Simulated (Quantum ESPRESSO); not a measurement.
Sensitivity of a calculation on RuSi (P1, 8 atoms in the cell) to its settings

```yaml
crystal:
  lattice:
    - [4.70000, 0.00000, 0.00000]
    - [0.00000, 4.70000, 0.00000]
    - [0.00000, 0.00000, 4.70000]
  atoms:
    - { symbol: Si, position: [0.15856, 0.33216, 0.65507] }
    - { symbol: Si, position: [0.66083, 0.15970, 0.33890] }
    - { symbol: Si, position: [0.84771, 0.84125, 0.83296] }
    - { symbol: Si, position: [0.33804, 0.66459, 0.17162] }
    - { symbol: Ru, position: [0.87362, 0.62336, 0.37257] }
    - { symbol: Ru, position: [0.36440, 0.87491, 0.62566] }
    - { symbol: Ru, position: [0.13196, 0.12441, 0.13138] }
    - { symbol: Ru, position: [0.62487, 0.37962, 0.87184] }
```

Base run A: Quantum ESPRESSO with revPBE, GBRV 1.5 ultrasoft (PBE) pseudopotentials, self-consistent single point.

Its settings: ecutwfc = 40 Ry; ecutrho = 320 Ry; occupations = smearing; smearing = fd; degauss = 0.00147 Ry; input_dft = revpbe; potentials = {Si: si_pbe_v1.uspp.F.UPF, Ru: ru_pbe_v1.2.uspp.F.UPF}; K_POINTS = automatic 3 3 3 0 0 0; conv_thr = 1e-11 Ry; mixing_beta = 0.3.

The starting cell has typed, rounded lattice constants, without a prior relaxation at this level. Its atoms were displaced at random from the sites of space group no. 198. In the base run, with a pressure of about 8 GPa the cell is away from its equilibrium volume at this level. In the base run, forces exceed 1 eV/Å. Another mesh or the band path of this cell gives a smaller gap, so this value is not converged in the mesh.

ΔF is the free energy per atom less that of run A. A dash stands where there is no value to compare (another energy zero or no entropy term, no result, no spin, no clean gap, or a mesh too coarse for one). Absolute energies have different zeros for different potentials, functionals, Hubbard and dispersion terms and are not compared across them.

Runs:
- B: ecutwfc: 40 Ry → 16 Ry; ecutrho: 320 Ry → 128 Ry
- C: K_POINTS: automatic 3 3 3 0 0 0 → automatic 5 5 5 0 0 0
- D: ecutrho: 320 Ry → 240 Ry
- E: nosym: default → true
- F: nbnd: default → 104
- G: lattice scaled by 0.97
- H: input_dft: revpbe → rpbe [RPBE]
- I: conv_thr: 1e-11 Ry → 0.0001 Ry
- J: mixing_beta: 0.3 → 0.1
- K: nosym: default → true; noinv: default → true

```json
[
 {"run": "A", "ΔF (meV/atom)": "0.00", "pressure (GPa)": "8.23", "largest force (eV/Å)": "1.203", "gap on the mesh (eV)": "0.348", "k-points": "14"},
 {"run": "B", "ΔF (meV/atom)": "13977.8", "pressure (GPa)": "-564.41", "largest force (eV/Å)": "1.688", "gap on the mesh (eV)": "0.365", "k-points": "14"},
 {"run": "C", "ΔF (meV/atom)": "5.9", "pressure (GPa)": "8.31", "largest force (eV/Å)": "1.217", "gap on the mesh (eV)": "0.144", "k-points": "63"},
 {"run": "D", "ΔF (meV/atom)": "0.04", "pressure (GPa)": "8.23", "largest force (eV/Å)": "1.203", "gap on the mesh (eV)": "0.348", "k-points": "14"},
 {"run": "E", "ΔF (meV/atom)": "0.00", "pressure (GPa)": "8.23", "largest force (eV/Å)": "1.203", "gap on the mesh (eV)": "0.348", "k-points": "14"},
 {"run": "F", "ΔF (meV/atom)": "0.00", "pressure (GPa)": "8.23", "largest force (eV/Å)": "1.203", "gap on the mesh (eV)": "0.348", "k-points": "14"},
 {"run": "G", "ΔF (meV/atom)": "157.5", "pressure (GPa)": "38.57", "largest force (eV/Å)": "1.898", "gap on the mesh (eV)": "0.388", "k-points": "14"},
 {"run": "H", "ΔF (meV/atom)": "–", "pressure (GPa)": "8.92", "largest force (eV/Å)": "1.207", "gap on the mesh (eV)": "0.348", "k-points": "14"},
 {"run": "I", "ΔF (meV/atom)": "0.01", "pressure (GPa)": "8.70", "largest force (eV/Å)": "1.207", "gap on the mesh (eV)": "0.348", "k-points": "14"},
 {"run": "J", "ΔF (meV/atom)": "0.00", "pressure (GPa)": "8.23", "largest force (eV/Å)": "1.203", "gap on the mesh (eV)": "0.348", "k-points": "14"},
 {"run": "K", "ΔF (meV/atom)": "0.00", "pressure (GPa)": "8.23", "largest force (eV/Å)": "1.203", "gap on the mesh (eV)": "0.348", "k-points": "27"}
]
```

Run B against A: The free energy rises by 14.0 eV/atom, the pressure goes from 8.23 to -564.4 GPa, the largest force goes from 1.203 to 1.688 eV/Å and the gap on the mesh goes from 0.348 to 0.365 eV.

Run H against A: The pressure goes from 8.23 to 8.92 GPa, the largest force hardly changes (1.203 to 1.207 eV/Å) and the gap on the mesh stays at 0.348 eV.
